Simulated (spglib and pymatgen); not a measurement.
**YbFeB4 in Pbam**

```cif
data_B16Fe4Yb4
_chemical_formula_sum 'Yb4 Fe4 B16'
_space_group_name_H-M_alt 'Pbam'
_space_group_IT_number 55
_space_group_name_Hall '-P 2 2ab'
_cell_length_a 5.89117
_cell_length_b 11.40376
_cell_length_c 3.32604
_cell_angle_alpha 90.000
_cell_angle_beta 90.000
_cell_angle_gamma 90.000
loop_
_atom_site_label
_atom_site_type_symbol
_atom_site_symmetry_multiplicity
_atom_site_Wyckoff_symbol
_atom_site_fract_x
_atom_site_fract_y
_atom_site_fract_z
_atom_site_occupancy
Yb1 Yb 4 g 0.37383 0.15096 0.00000 1
Fe1 Fe 4 g 0.37313 0.41710 0.00000 1
B1 B 4 h 0.13868 0.46772 0.50000 1
B2 B 4 h 0.02474 0.19036 0.50000 1
B3 B 4 h 0.22087 0.31746 0.50000 1
B4 B 4 h 0.11228 0.04644 0.50000 1
```

Question: Do the factor-group analysis of the Γ-point phonons.

Answer: Point group mmm, 24 atoms in the primitive cell, 72 modes. Γ = 12Ag + 12B1g + 6B2g + 6B3g + 6Au + 6B1u + 12B2u + 12B3u. Acoustic: B1u + B2u + B3u. IR active: 5B1u + 11B2u + 11B3u. Raman active: 12Ag + 12B1g + 6B2g + 6B3g. Silent: 6Au. (Labels as in phonopy's character tables, standard setting.)

Question: Which tensor components does the point group allow?

Answer: 
```
Quantity                                                                               Result
------------------------  -------------------------------------------------------------------
Point group                                                                               mmm
Centre of inversion                                                                       yes
Chiral (Sohncke) group                                                                     no
Spontaneous polarisation                                                            forbidden
Dielectric tensor                                       3 independent; non-zero ε11, ε22, ε33
Piezoelectric tensor                                                                 all zero
Elastic tensor            9 independent; non-zero C11, C12, C13, C22, C23, C33, C44, C55, C66
```

(Cartesian frame: a along x, b in the xy plane; Voigt indices.)

Coordinates from mp-977395 of the Materials Project (computed, not measured). By spglib and pymatgen, symprec 0.01 Å.
